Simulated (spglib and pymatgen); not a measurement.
**TaSe₂ in P-1**

```cif
data_Se26Ta13
_chemical_formula_sum 'Ta13 Se26'
_space_group_name_H-M_alt 'P-1'
_space_group_IT_number 2
_space_group_name_Hall '-P 1'
_cell_length_a 8.97066
_cell_length_b 9.64980
_cell_length_c 11.38337
_cell_angle_alpha 73.440
_cell_angle_beta 75.854
_cell_angle_gamma 85.516
loop_
_space_group_symop_operation_xyz
  'x, y, z'
  '-x, -y, -z'
loop_
_atom_site_label
_atom_site_type_symbol
_atom_site_symmetry_multiplicity
_atom_site_Wyckoff_symbol
_atom_site_fract_x
_atom_site_fract_y
_atom_site_fract_z
_atom_site_occupancy
Ta1 Ta 1 a 0.00000 0.00000 0.00000 1
Ta2 Ta 2 i 0.21340 0.71730 0.06980 1
Ta3 Ta 2 i 0.71770 0.07020 0.21350 1
Ta4 Ta 2 i 0.06970 0.21320 0.71670 1
Ta5 Ta 2 i 0.15080 0.48750 0.36040 1
Ta6 Ta 2 i 0.48810 0.36040 0.15180 1
Ta7 Ta 2 i 0.35920 0.15060 0.48730 1
Se1 Se 2 i 0.07410 0.27690 0.91750 1
Se2 Se 2 i 0.70160 0.02060 0.00880 1
Se3 Se 2 i 0.00100 0.05310 0.21580 1
Se4 Se 2 i 0.37040 0.20090 0.68900 1
Se5 Se 2 i 0.22220 0.74900 0.29080 1
Se6 Se 2 i 0.77070 0.35080 0.14170 1
Se7 Se 2 i 0.13530 0.49420 0.60070 1
Se8 Se 2 i 0.51240 0.65330 0.06390 1
Se9 Se 2 i 0.67120 0.11750 0.44230 1
Se10 Se 2 i 0.18170 0.42590 0.16030 1
Se11 Se 2 i 0.40770 0.10770 0.25210 1
Se12 Se 2 i 0.08800 0.19860 0.47830 1
Se13 Se 2 i 0.44040 0.42180 0.36970 1
```

Task: How many optical modes are there at Γ, of which symmetry, and which show in IR and Raman spectra?

Result: Point group -1, 39 atoms in the primitive cell, 117 modes. Γ = 57Ag + 60Au. Acoustic: 3Au. IR active: 57Au. Raman active: 57Ag. Silent: none. (Labels as in phonopy's character tables, standard setting.)

Structure: Materials Project mp-542495, relaxed with DFT. (spglib and pymatgen; tolerance 0.01 Å.)
